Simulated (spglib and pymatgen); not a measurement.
Space group P-1 (No. 2); a = 5.8057 Å, b = 7.2304 Å, c = 8.1072 Å, α = 102.67°, β = 91.01°, γ = 92.03°

```tsv
atom	site	symmetry	x	y	z
Pb	2i	1	0.2574	0.3942	0.5851
Pb	2i	1	0.7483	0.0802	0.3752
Pb	2i	1	0.2333	0.7749	0.1539
S	2i	1	0.2670	0.2982	0.1419
O	2i	1	0.0841	0.4409	0.1736
O	2i	1	0.4929	0.4014	0.1559
O	2i	1	0.0062	0.1726	0.6222
O	2i	1	0.2531	0.1835	0.2751
O	2i	1	0.5063	0.1813	0.6200
O	2i	1	0.2328	0.1715	0.9749
```

Task: List the spots of the zero-order Laue zone for the beam along [111].

Result: one of each Friedel pair, out to 0.66 1/Å (kinematic intensities, thin crystal, no double diffraction; above 0.5 % of the strongest):

| hkl | g (1/Å) | d (Å) | I (%) |
|---|---|---|---|
| 0 1 -1 | 0.168 | 5.952 | 6.6 |
| 1 0 -1 | 0.211 | 4.736 | 1.0 |
| 1 1 -2 | 0.313 | 3.199 | 5.3 |
| 1 -2 1 | 0.328 | 3.048 | 100 |
| 0 2 -2 | 0.336 | 2.976 | 43 |
| 2 -1 -1 | 0.396 | 2.526 | 6.9 |
| 2 -2 0 | 0.438 | 2.285 | 3.7 |
| 1 2 -3 | 0.455 | 2.196 | 8.1 |
| 2 1 -3 | 0.506 | 1.975 | 0.5 |
| 2 -3 1 | 0.532 | 1.880 | 4.8 |
| 3 -1 -2 | 0.596 | 1.679 | 11 |
| 1 3 -4 | 0.611 | 1.637 | 2.3 |
| 2 2 -4 | 0.625 | 1.599 | 3.6 |
| 1 -4 3 | 0.630 | 1.588 | 56 |
| 3 0 -3 | 0.633 | 1.579 | 18 |
| 2 -4 2 | 0.656 | 1.524 | 0.9 |

Coordinates from mp-559143 of the Materials Project (computed, not measured). (spglib and pymatgen; tolerance 0.01 Å.)
